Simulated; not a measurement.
C2H5B, SMILES `C=BC` (charge 0, multiplicity 1).

Cartesian coordinates (Å):
SMILES: C=BC
```xyz
8

C      1.6256    -0.0302    -0.1055
B      0.2479     0.0222    -0.0770
C     -1.2774     0.0421    -0.0691
H      2.2506     0.7615     0.2931
H      2.1676    -0.8689    -0.5294
H     -1.6129    -0.8804    -0.5600
H     -1.6974     0.8733    -0.6396
H     -1.7043     0.0409     0.9359
```
Charge 0, multiplicity 1.

Frozen-core energies in 6-31g from the program at a geometry from B3LYP-D3(BJ)/def2-TZVP; the HF reference has <S^2> = 0.00 and the T1 diagnostic is 0.012.

| level | energy (Ha) |
|---|---|
| HF | -103.24384 |
| MP2 | -103.46937 |
| CCSD | -103.50434 |

**Question.** Estimate the energies of CCSD(T), CCSDT, CCSDT(Q) and CCSDTQ, and give each level's difference from CCSDTQ.

**Answer.** 
```csv
level,energy (Ha),difference from CCSDTQ (mHa)
MP2,-103.46937,42.90
CCSD,-103.50434,7.93
CCSD(T),-103.51121,1.06
CCSDT,-103.51194,0.33
CCSDT(Q),-103.51230,-0.03
CCSDTQ,-103.51227,0.00
```
